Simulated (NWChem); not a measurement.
System meant: BH$_{2}$SeOF; SMILES OB(F)[SeH]

NWChem input:

```
start job
memory heap 200 mb stack 900 mb global 1100 mb
geometry units angstroms noautosym nocenter noautoz
  B      0.036990    -0.952575     0.000000
  F     -1.103740    -1.649931     0.000000
  O      1.237530    -1.577276     0.000000
  H      1.137301    -2.543353     0.000000
  Se    -0.095040     1.009930     0.000000
  H      1.371608     1.207439     0.000000
end
basis spherical
  * library def2-svp
end
dft
  xc xtpss03 ctpss03
  iterations 150
end
property
  shielding
end
task dft property
```

End of the output:

```
 Vector   32  Occ=0.000000D+00  E= 1.952024D-02
              MO Center=  7.9D-01, -1.8D+00, -3.5D-10, r^2= 4.5D+00
   Bfn.  Coefficient  Atom+Function         Bfn.  Coefficient  Atom+Function
  ----- ------------  ---------------      ----- ------------  ---------------
    44      1.004489  4 H  s                  3      0.797062  1 B  s
    31     -0.734101  3 O  s                 63      0.479245  5 Se py
    52     -0.447635  5 Se s                 36      0.264221  3 O  py
    51     -0.257260  5 Se s                 81      0.240839  6 H  s
     8      0.219256  1 B  py                30     -0.198408  3 O  s

 center of mass
 --------------
 x =  -0.08544836 y =   0.16813509 z =   0.00000000

 moments of inertia (a.u.)
 ------------------
         674.852249299745          19.002386618433           0.000000000000
          19.002386618433         183.225995096590           0.000000000000
           0.000000000000           0.000000000000         858.078244396335

     Multipole analysis of the density
     ---------------------------------

     L   x y z        total         alpha         beta         nuclear
     -   - - -        -----         -----         ----         -------
     0   0 0 0     -0.000000    -29.000000    -29.000000     58.000000

     1   1 0 0      0.421631      0.750258      0.750258     -1.078884
     1   0 1 0     -0.597678     -1.027559     -1.027559      1.457440
     1   0 0 1     -0.000000     -0.000000     -0.000000      0.000000

     2   2 0 0    -26.321480    -60.842901    -60.842901     95.364322
     2   1 1 0     -0.987186      6.472854      6.472854    -13.932895
     2   1 0 1      0.000000      0.000000      0.000000      0.000000
     2   0 2 0    -21.393315   -174.153179   -174.153179    326.913043
     2   0 1 1     -0.000000     -0.000000     -0.000000      0.000000
     2   0 0 2    -26.495990    -13.247995    -13.247995      0.000000

          -----------------------------------------
          Chemical Shielding Tensors (GIAO, in ppm)
          -----------------------------------------

 ------------------------------------------------------------------------
  xtpss03: d2 not coded                    0
 ------------------------------------------------------------------------
 ------------------------------------------------------------------------
  current input line :
    21: task dft property
 ------------------------------------------------------------------------
 ------------------------------------------------------------------------
 This error has not yet been assigned to a category
 ------------------------------------------------------------------------
 For more information see the NWChem manual at https://nwchemgit.github.io

0: xtpss03: d2 not coded:Received an Error in Communication
```

**Question.** What is wrong, and how is it mended?

**Answer.** The run crashed. Cause: this functional's second derivatives, which shieldings need, aren't coded here; the fix takes a hybrid GGA instead. This input runs:
```
start job
memory heap 200 mb stack 900 mb global 1100 mb
geometry units angstroms noautosym nocenter noautoz
  B      0.036990    -0.952575     0.000000
  F     -1.103740    -1.649931     0.000000
  O      1.237530    -1.577276     0.000000
  H      1.137301    -2.543353     0.000000
  Se    -0.095040     1.009930     0.000000
  H      1.371608     1.207439     0.000000
end
basis spherical
  B library def2-svp
  F library def2-svp
  O library def2-svp
  H library def2-svp
  Se library def2-svp
end
dft
  xc pbe0
  iterations 150
end
property
  shielding
end
task dft property
```
It converges to -2601.87391 Ha (PBE0/def2-SVP, GIAO).
